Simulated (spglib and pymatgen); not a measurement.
# Nd(BIr)$_{2}$ in Fddd

Space group Fddd, origin choice 1 (No. 70); a = 6.0161 Å, b = 9.3990 Å, c = 10.6736 Å, α = β = γ = 90.00°

```tsv
atom	site	symmetry	x	y	z
Nd	8b	222	0.5000	0.5000	0.5000
B	16f	.2.	0.0000	0.1785	0.0000
Ir	16g	..2	0.0000	0.0000	0.1296
```

### Question
Do the factor-group analysis of the Γ-point phonons.

### Answer
Point group mmm, 10 atoms in the primitive cell, 30 modes. Γ = 2Ag + 4B1g + 4B2g + 5B3g + 2Au + 4B1u + 4B2u + 5B3u. Acoustic: B1u + B2u + B3u. IR active: 3B1u + 3B2u + 4B3u. Raman active: 2Ag + 4B1g + 4B2g + 5B3g. Silent: 2Au. (Labels as in phonopy's character tables, standard setting.)

Coordinates from mp-1078948 of the Materials Project (computed, not measured). (spglib and pymatgen; tolerance 0.01 Å.)
